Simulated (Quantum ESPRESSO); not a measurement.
Quantum ESPRESSO run on Tl3Zn (P1, 4 atoms in the cell): self-consistent single point

Level of theory: LDA (PZ), GBRV 1.5 ultrasoft (LDA) pseudopotentials (plane waves; Quantum ESPRESSO).

This input was run:

```fortran
&CONTROL
    calculation = 'scf',
    prefix = 'scf',
    outdir = './tmp/',
    pseudo_dir = './',
    tprnfor = .true.,
    tstress = .true.,
/
&SYSTEM
    ibrav = 0,
    nat = 4,
    ntyp = 2,
    ecutwfc = 50,
    ecutrho = 250,
    occupations = 'smearing',
    smearing = 'marzari-vanderbilt',
    degauss = 0.0036749,
/
&ELECTRONS
    conv_thr = 1.0d-10,
/
ATOMIC_SPECIES
Zn    65.3800  zn_lda_v1.uspp.F.UPF
Tl   204.3800  tl_lda_v1.2.uspp.F.UPF
ATOMIC_POSITIONS {crystal}
Zn   -0.0146720000    0.0065090000    0.0170410000
Tl    0.5051720000    0.4939820000    0.4942810000
Tl    0.2609100000    0.2519480000    0.2361550000
Tl    0.7485910000    0.7475610000    0.7525220000
K_POINTS {automatic}
4 4 4  0 0 0
CELL_PARAMETERS {angstrom}
   0.0000000000     3.8311250000     3.8311250000
   3.8311250000     0.0000000000     3.8311250000
   3.8311250000     3.8311250000     0.0000000000
```

Output, abridged:

```
     G-vector sticks info
     --------------------
     sticks:   dense  smooth     PW     G-vecs:    dense   smooth      PW
     Sum        1801    1429    421                50629    36085    5577

     bravais-lattice index     =            0
     lattice parameter (alat)  =      10.2386  a.u.
     unit-cell volume          =     758.9367 (a.u.)^3
     number of atoms/cell      =            4
     number of atomic types    =            2
     number of electrons       =        59.00
     number of Kohn-Sham states=           36
     kinetic-energy cutoff     =      50.0000  Ry
     charge density cutoff     =     250.0000  Ry
     scf convergence threshold =      1.0E-10
     mixing beta               =       0.7000
     number of iterations used =            8  plain     mixing
     Exchange-correlation= SLA  PZ   NOGX NOGC
                           (   1   1   0   0   0   0   0)

     crystal axes: (cart. coord. in units of alat)
               a(1) = (   0.000000   0.707107   0.707107 )
               a(2) = (   0.707107   0.000000   0.707107 )
               a(3) = (   0.707107   0.707107   0.000000 )

     reciprocal axes: (cart. coord. in units 2 pi/alat)
               b(1) = ( -0.707107  0.707107  0.707107 )
               b(2) = (  0.707107 -0.707107  0.707107 )
               b(3) = (  0.707107  0.707107 -0.707107 )

     ./zn_lda_v1.uspp.F.UPF
     Pseudo is Ultrasoft, Zval = 20.0
     Using radial grid of  943 points,  6 beta functions with:
     Q(r) pseudized with  8 coefficients,  rinner =    1.100   1.100   1.100
                                                       1.100   1.100

     ./tl_lda_v1.2.uspp.F.UPF
     Pseudo is Ultrasoft + core correction, Zval = 13.0
     Using radial grid of  899 points,  6 beta functions with:
     Q(r) pseudized with  6 coefficients,  rinner =    1.100   1.100   1.100
                                                       1.100   1.100

     atomic species   valence    mass     pseudopotential
     Zn               20.00    65.38000     Zn( 1.00)
     Tl               13.00   204.38000     Tl( 1.00)

     No symmetry found

   Cartesian axes

     site n.     atom                  positions (alat units)
         1        Zn     tau(   1) = (   0.0166524   0.0016751  -0.0057721  )
         2        Tl     tau(   2) = (   0.6988075   0.7067200   0.7065086  )
         3        Tl     tau(   3) = (   0.3451409   0.3514780   0.3626454  )
         4        Tl     tau(   4) = (   1.0607189   1.0614472   1.0579392  )

     number of k points=    36  Marzari-Vanderbilt smearing, width (Ry)=  0.0037
                       cart. coord. in units 2pi/alat
        k(    1) = (   0.0000000   0.0000000   0.0000000), wk =   0.0312500
        k(    2) = (   0.1767767   0.1767767  -0.1767767), wk =   0.0625000
        k(    3) = (  -0.3535534  -0.3535534   0.3535534), wk =   0.0312500
   [... 33 lines left out ...]

     Dense  grid:    50629 G-vectors     FFT dimensions: (  54,  54,  54)

     Smooth grid:    36085 G-vectors     FFT dimensions: (  48,  48,  48)

     Initial potential from superposition of free atoms

     starting charge      58.9896, renormalised to      59.0000

     negative rho (up, down):  1.471E-01 0.000E+00

     Self-consistent Calculation

     iteration #  1     ecut=    50.00 Ry     beta= 0.70
     Davidson diagonalization with overlap
     ethr =  1.00E-02,  avg # of iterations =  2.0

     Threshold (ethr) on eigenvalues was too large:
     Diagonalizing with lowered threshold

     Davidson diagonalization with overlap
     ethr =  6.80E-05,  avg # of iterations =  5.7

     negative rho (up, down):  1.484E-01 0.000E+00

     total energy              =    -895.73646008 Ry
     estimated scf accuracy    <       0.04325290 Ry

     iteration #  2     ecut=    50.00 Ry     beta= 0.70
     Davidson diagonalization with overlap
     ethr =  7.33E-05,  avg # of iterations =  3.0

     negative rho (up, down):  1.493E-01 0.000E+00

     total energy              =    -895.74295239 Ry
     estimated scf accuracy    <       0.04957531 Ry

     iteration #  3     ecut=    50.00 Ry     beta= 0.70
     Davidson diagonalization with overlap
     ethr =  7.33E-05,  avg # of iterations =  2.1

     negative rho (up, down):  1.501E-01 0.000E+00

     total energy              =    -895.75463395 Ry
     estimated scf accuracy    <       0.00111640 Ry

   [... 7 blocks of this kind left out ...]

     iteration # 11     ecut=    50.00 Ry     beta= 0.70
     Davidson diagonalization with overlap
     ethr =  1.32E-12,  avg # of iterations =  2.3

     negative rho (up, down):  1.503E-01 0.000E+00

     total energy              =    -895.75506782 Ry
     estimated scf accuracy    <          1.3E-10 Ry

     iteration # 12     ecut=    50.00 Ry     beta= 0.70
     Davidson diagonalization with overlap
     ethr =  2.27E-13,  avg # of iterations =  3.9

     negative rho (up, down):  1.503E-01 0.000E+00

     End of self-consistent calculation

          k = 0.0000 0.0000 0.0000 (  4573 PWs)   bands (ev):

  -115.9196 -70.5473 -70.5464 -70.5452  -2.3558  -2.3554  -2.2903  -2.2786
    -2.2710  -2.1307  -2.1294  -2.1289  -1.8597  -1.8581  -1.8096  -1.8079
    -1.7743  -1.7685  -1.7608  -0.2815   2.2665   2.2702   2.2727   2.3097
     2.3112   5.1596   6.1919   9.1867  10.0494  10.0578  10.0721  10.3764
    10.4541  10.5069  11.2038  11.2524

          k = 0.1768 0.1768-0.1768 (  4537 PWs)   bands (ev):

  -115.9196 -70.5473 -70.5464 -70.5452  -2.3524  -2.3360  -2.3286  -2.2851
    -2.2843  -2.0731  -2.0726  -2.0150  -1.9029  -1.8964  -1.8591  -1.8561
    -1.8499  -1.7476  -1.7393   0.2419   2.2275   2.2729   2.2743   2.3046
     2.3067   4.2693   5.5256   7.8513   9.2126   9.2469   9.6736  10.3697
    10.4153  12.3316  12.3415  13.7511

   [... 34 blocks of this kind left out ...]

     the Fermi energy is     9.5727 ev

!    total energy              =    -895.75506782 Ry
     estimated scf accuracy    <          4.9E-12 Ry
     smearing contrib. (-TS)   =      -0.00080940 Ry
     internal energy E=F+TS    =    -895.75425842 Ry

     The total energy is F=E-TS. E is the sum of the following terms:
     one-electron contribution =    -517.47451043 Ry
     hartree contribution      =     295.18400050 Ry
     xc contribution           =    -226.96007604 Ry
     ewald contribution        =    -446.50367244 Ry

     convergence has been achieved in  12 iterations

     negative rho (up, down):  1.503E-01 0.000E+00

     Forces acting on atoms (cartesian axes, Ry/au):

     atom    1 type  1   force =     0.00488037    0.00094692   -0.00166718
     atom    2 type  2   force =    -0.00131479   -0.00027906    0.00081777
     atom    3 type  2   force =    -0.00148173   -0.00061617   -0.00016959
     atom    4 type  2   force =    -0.00208386   -0.00005169    0.00101901

     Total force =     0.006161     Total SCF correction =     0.000004

     negative rho (up, down):  1.503E-01 0.000E+00
          total   stress  (Ry/bohr**3)                   (kbar)     P=      -42.86
  -0.00029769   0.00000887   0.00000212          -43.79        1.31        0.31
   0.00000887  -0.00028485  -0.00000740            1.31      -41.90       -1.09
   0.00000212  -0.00000740  -0.00029157            0.31       -1.09      -42.89

   JOB DONE.
```

The run converged in 12 iterations.

The starting cell comes from a database of computed structures (which also holds hypothetical and non-ambient phases and stackings), without a prior relaxation at this level. Its atoms were displaced at random from the sites of space group no. 225. With a pressure of about -4 GPa the cell is away from its equilibrium volume at this level.

Cost on one core of a shared machine: roughly 3 min.
